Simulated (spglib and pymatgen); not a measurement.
The cell below is in an arbitrary setting: basis, origin, orientation and order of atoms are not standard.

```
TiRh3
1.0
    2.30844     2.92975    -0.85191
    2.99261    -2.38229    -0.08364
    2.39811    -2.99818    -3.81262
Rh Ti
3 1
Direct
  0.93730   0.91869   0.50381
  0.43730   0.41869   0.50381
  0.43730   0.41869   0.00381
  0.93730   0.91869   0.00381
```

**Question.** What is the symmetry of this crystal? Give space group, standard cell and sites.

**Answer.** Cubic, point group m-3m, Pearson symbol cP4, Cu3Au type structure; the primitive cell holds 4 atoms. Sites, in one of the equivalent choices of origin:

Space group Pm-3m (No. 221); a = b = c = 3.8260 Å, α = β = γ = 90.00°

| atom | site | symmetry | x | y | z |
|---|---|---|---|---|---|
| Ti | 1a | m-3m | 0.0000 | 0.0000 | 0.0000 |
| Rh | 3c | 4/mm.m | 0.0000 | 0.5000 | 0.5000 |

Coordinates from mp-1152 of the Materials Project (computed, not measured). By spglib and pymatgen, symprec 0.01 Å.
